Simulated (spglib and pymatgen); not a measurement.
**Nd(BOs)4: a form to analyse**

The cell below is in an arbitrary setting: basis, origin, orientation and order of atoms are not standard.

```
CELL_PARAMETERS angstrom
      7.59843     0.00000     3.99559
      0.00000     7.59843     3.99559
     -7.59843     0.00000     0.00000
ATOMIC_POSITIONS crystal
  B  0.92447 0.69327 0.13935
  B  0.04190 0.07584 0.31097
  B  0.48771 0.13003 0.37421
  B  0.70439 0.19327 0.41927
  B  0.26763 0.63003 0.65413
  B  0.15020 0.24746 0.48251
  B  0.37028 0.74746 0.20259
  B  0.82182 0.57584 0.59089
  Nd 0.59605 0.41165 0.64674
  Nd 0.59605 0.91165 0.14674
  Os 0.56130 0.05766 0.71843
  Os 0.33878 0.55766 0.99591
  Os 0.31375 0.80521 0.51045
  Os 0.87835 0.51809 0.28303
  Os 0.63080 0.26564 0.07505
  Os 0.09123 0.30521 0.78793
  Os 0.10087 0.01809 0.00555
  Os 0.85332 0.76564 0.79757
```

Determine the space group and list the independent atoms.

Tetragonal, point group 4/m, Pearson symbol tP18; the primitive cell holds 18 atoms. Sites, in one of the equivalent choices of origin:

Space group P4₂/n, origin choice 1 (No. 86); a = b = 7.5984 Å, c = 3.9956 Å, α = β = γ = 90.00°

```tsv
atom	site	symmetry	x	y	z
Nd	2b	-4..	0.0000	0.0000	0.5000
B	8g	1	0.1642	0.7184	0.1100
Os	8g	1	0.1064	0.3540	0.1113
```

Structure: Materials Project mp-15323, relaxed with DFT. Worked out with spglib and pymatgen to 0.01 Å.
